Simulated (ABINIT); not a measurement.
# ABINIT run on MgH2 (Fm-3m, 3 atoms in the cell): self-consistent single point

Level of theory: PBEsol, norm-conserving pseudopotentials (PseudoDojo nc-sr-04 PBEsol standard) (plane waves; ABINIT).

This input was run:

```
# MgH2, PseudoDojo nc-sr-04 PBEsol standard
pp_dirpath "./"
pseudos "Mg.upf, H.upf"
acell 3.4185176331 3.4185176331 3.4185176331 Angstrom
rprim
         0.0000000000    0.7071067812    0.7071067812
         0.7071067812    0.0000000000    0.7071067812
         0.7071067812    0.7071067812    0.0000000000
natom 3
ntypat 2
znucl 12 1
typat 1 2 2
xcart
         0.0000000000    0.0000000000    0.0000000000
         3.6258855000    3.6258855000    3.6258855000
         1.2086285000    1.2086285000    1.2086285000
      Angstrom
ecut 42
ixc -116133
occopt 3
tsmear 0.00367493
nband 11
kptopt 1
ngkpt 10 10 10
nshiftk 1
shiftk 0.5 0.5 0.5
chksymbreak 0
nstep 80
tolvrs 1.0e-11
prtwf 0
prtden 0
prtvol 1
enunit 1
```

Output (repeated stretches shortened):

```
 Symmetries : space group Fm -3 m (#225); Bravais cF (face-center cubic)

 -outvars: echo values of preprocessed input variables --------
            acell      6.4600621070E+00  6.4600621070E+00  6.4600621070E+00 Bohr
      chksymbreak           0
             ecut      4.20000000E+01 Hartree
           enunit           1
              ixc     -116133
         kptrlatt       10    0    0      0   10    0      0    0   10
          kptrlen      6.46006211E+01
            natom           3
            nband          11
            ngfft          40      40      40
             nkpt         110
            nstep          80
             nsym          48
           ntypat           2
           occopt           3
            rprim      0.0000000000E+00  7.0710678120E-01  7.0710678120E-01
                       7.0710678120E-01  0.0000000000E+00  7.0710678120E-01
                       7.0710678120E-01  7.0710678120E-01  0.0000000000E+00
           shiftk      5.00000000E-01  5.00000000E-01  5.00000000E-01
          spgroup         225
           tolvrs      1.00000000E-11
           tsmear      3.67493000E-03 Hartree
            typat      1  2  2
             xred      0.0000000000E+00  0.0000000000E+00  0.0000000000E+00
                       7.5000000000E-01  7.5000000000E-01  7.5000000000E-01
                       2.5000000000E-01  2.5000000000E-01  2.5000000000E-01
            znucl       12.00000    1.00000

== DATASET  1 ==================================================================

 Real(R)+Recip(G) space primitive vectors, cartesian coordinates (Bohr,Bohr^-1):
 R(1)=  0.0000000  4.5679537  4.5679537  G(1)= -0.1094582  0.1094582  0.1094582
 R(2)=  4.5679537  0.0000000  4.5679537  G(2)=  0.1094582 -0.1094582  0.1094582
 R(3)=  4.5679537  4.5679537  0.0000000  G(3)=  0.1094582  0.1094582 -0.1094582
 Unit cell volume ucvol=  1.9063168E+02 bohr^3
 Angles (23,13,12)=  6.00000000E+01  6.00000000E+01  6.00000000E+01 degrees

 getcut: wavevector=  0.0000  0.0000  0.0000  ngfft=  40  40  40
         ecut(hartree)=     42.000   => boxcut(ratio)=   2.12243

12 -116133 1 -1 1510                          pspcod,pspxc,lmax,lloc,mmax
     nproj     2     2

12 -116133 1 -1 1180                          pspcod,pspxc,lmax,lloc,mmax
     nproj     2     1

   1.18730270E+02                                ecore*ucvol(ha*bohr**3)

 newkpt: prtvol=0 or 1, do not print more k-points.
_setup2: Arith. and geom. avg. npw (full set) are    2478.622    2478.607

--- !BeginCycle
solver: {iscf: 7, nstep: 80, nline: 4, wfoptalg: 0, }
tolerances: {tolvrs: 1.00E-11, }
...

     iter   Etot(hartree)      deltaE(h)  residm     vres2
 ETOT  1  -60.436803678419    -6.044E+01 7.783E-02 8.690E+01
 ETOT  2  -60.464651564773    -2.785E-02 6.142E-03 8.749E-01
 ETOT  3  -60.464706616627    -5.505E-05 6.827E-04 3.599E-02
 ETOT  4  -60.464707982966    -1.366E-06 8.865E-04 6.171E-04
 ETOT  5  -60.464708003869    -2.090E-08 2.781E-04 1.532E-05
 ETOT  6  -60.464708005349    -1.480E-09 2.994E-04 2.216E-06
 ETOT  7  -60.464708005497    -1.475E-10 7.887E-05 1.611E-08
 ETOT  8  -60.464708005501    -4.029E-12 7.648E-05 5.273E-11
 ETOT  9  -60.464708005503    -2.863E-12 1.840E-05 6.803E-13

 At SCF step    9       vres2   =  6.80E-13 < tolvrs=  1.00E-11 =>converged.

 Cartesian components of stress tensor (hartree/bohr^3)
  sigma(1 1)=  1.22440359E-04  sigma(3 2)=  0.00000000E+00
  sigma(2 2)=  1.22440359E-04  sigma(3 1)=  0.00000000E+00
  sigma(3 3)=  1.22440359E-04  sigma(2 1)=  0.00000000E+00

 ----iterations are completed or convergence reached----

 reduced coordinates (array xred) for    3 atoms
       0.000000000000      0.000000000000      0.000000000000
       0.750000000000      0.750000000000      0.750000000000
       0.250000000000      0.250000000000      0.250000000000
 cartesian forces (eV/Angstrom) at end:
    1     -0.00000000000000    -0.00000000000000    -0.00000000000000
    2     -0.00000000000000    -0.00000000000000    -0.00000000000000
    3     -0.00000000000000    -0.00000000000000    -0.00000000000000
 frms,max,avg= 0.0000000E+00 0.0000000E+00   0.000E+00  0.000E+00  0.000E+00 e/A
 length scales=  6.460062106999  6.460062106999  6.460062106999 bohr
              =  3.418517633100  3.418517633100  3.418517633100 angstroms
 Fermi (or HOMO) energy (eV) =   3.76472   Average Vxc (eV)=  -9.14889
 Eigenvalues (   eV  ) for nkpt= 110  k points:
 kpt#   1, nband= 11, wtk=  0.00200, kpt=  0.0500  0.0500  0.0500 (reduced coord)
 -72.42698  -39.36306  -39.36273  -39.36273   -5.84563    4.67468   12.59594   12.83355
  12.83355   15.32566   15.32582
 prteigrs : prtvol=0 or 1, do not print more k-points.

--- !EnergyTerms
comment             : Components of total free energy in Hartree
kinetic             :  3.49968675877463E+01
hartree             :  2.20705817576973E+01
xc                  : -8.49399071417363E+00
Ewald energy        : -2.74692382292351E+01
psp_core            :  6.22825480967015E-01
local_psp           : -6.38772790078636E+01
non_local_psp       : -1.83141808441870E+01
internal            : -6.04644139690488E+01
'-kT*entropy'       : -2.94036454686391E-04
total_energy        : -6.04647080055035E+01
total_energy_eV     : -1.64532837952057E+03
band_energy         : -1.41457910359636E+01
...

-Cartesian components of stress tensor (GPa)         [Pressure= -3.6023E+00 GPa]
- sigma(1 1)=  3.60231913E+00  sigma(3 2)=  0.00000000E+00
- sigma(2 2)=  3.60231913E+00  sigma(3 1)=  0.00000000E+00
- sigma(3 3)=  3.60231913E+00  sigma(2 1)=  0.00000000E+00

 Calculation completed.
```

The run converged in 9 iterations.

The starting cell comes from a database of computed structures (which also holds hypothetical and non-ambient phases and stackings), without a prior relaxation at this level. Its lattice was rescaled by a random factor within 2.5 % of one. With a pressure of about -4 GPa the cell is away from its equilibrium volume at this level.

Cost on one core of a shared machine: roughly 70 s.
